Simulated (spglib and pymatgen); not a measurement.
Simulated powder pattern, Cu Kα, λ = 1.54184 Å (kinematic, ideal powder, no thermal factors, no anomalous dispersion; the 14 strongest lines at most, above 1 %, up to 2θ = 90°):

```csv
2θ (°),I/Imax (%)
16.44,24
23.30,13
26.95,100
30.27,93
33.18,30
33.20,26
33.24,15
38.50,36
47.64,26
47.69,23
48.65,20
51.84,14
57.51,17
59.20,14
```

Question: To which candidate does the pattern belong?
A) LaOF, P4/nmm, origin choice 1 (No. 129), a = b = 4.0692 Å, c = 5.8139 Å, α = β = γ = 90.00°
B) Tm2SO2, P-3m1 (No. 164), a = b = 3.7139 Å, c = 6.4925 Å, α = β = 90.00°, γ = 120.00°
C) Tm2Si2O7, C2/m (No. 12), a = 6.7697 Å, b = 8.8408 Å, c = 4.7175 Å, α = γ = 90.00°, β = 102.01°
D) TmOF, P2₁/c (No. 14), a = 5.4701 Å, b = 5.3969 Å, c = 5.4806 Å, α = γ = 90.00°, β = 99.79°

Answer: D, TmOF, P2₁/c (No. 14), a = 5.4701 Å, b = 5.3969 Å, c = 5.4806 Å, α = γ = 90.00°, β = 99.79°

Other candidates: Tm2SO2, DFT-relaxed, Materials Project mp-3556; LaOF, DFT-relaxed, Materials Project mp-7100; Tm2Si2O7, DFT-relaxed, Materials Project mp-1095467.

Structure: Materials Project mp-1207669, relaxed with DFT. Analysis: spglib and pymatgen, 0.01 Å.
